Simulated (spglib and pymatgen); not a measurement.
HoB2Os structure problem

An unreduced description of a crystal follows.

```
HoB2Os
1.0
    0.00000     5.28879     0.00000
    0.00000     0.00000     6.34624
    5.86079     5.28879     6.34624
B Ho Os
8 4 4
Direct
  0.13660   0.87787   0.00678
  0.36088   0.52427   0.28250
  0.69622   0.52427   0.28250
  0.97194   0.79999   0.50678
  0.47194   0.87787   0.00678
  0.86088   0.60215   0.78250
  0.19622   0.60215   0.78250
  0.63660   0.79999   0.50678
  0.17619   0.37625   0.63486
  0.65663   0.02589   0.65442
  0.15663   0.35669   0.15442
  0.67619   0.04545   0.13486
  0.48978   0.34412   0.82127
  0.84304   0.69738   0.96801
  0.98978   0.70476   0.32127
  0.34304   0.05802   0.46801
```

### Question
What is the symmetry of this crystal? Give space group, standard cell and sites.

### Answer
Orthorhombic, point group mmm, Pearson symbol oP16; the primitive cell holds 16 atoms. Sites, in one of the equivalent choices of origin:

Space group Pnma (No. 62); a = 5.861 Å, b = 5.289 Å, c = 6.346 Å, α = β = γ = 90.00°

```
atom  site  symmetry       x       y       z
----  ----  --------  ------  ------  ------
Ho      4c       .m.  0.0098  0.2500  0.6654
B       8d         1  0.3621  0.0823  0.4611
Os      4c       .m.  0.1766  0.2500  0.1803
```

Structure: Materials Project mp-1189925, relaxed with DFT. (spglib and pymatgen; tolerance 0.01 Å.)
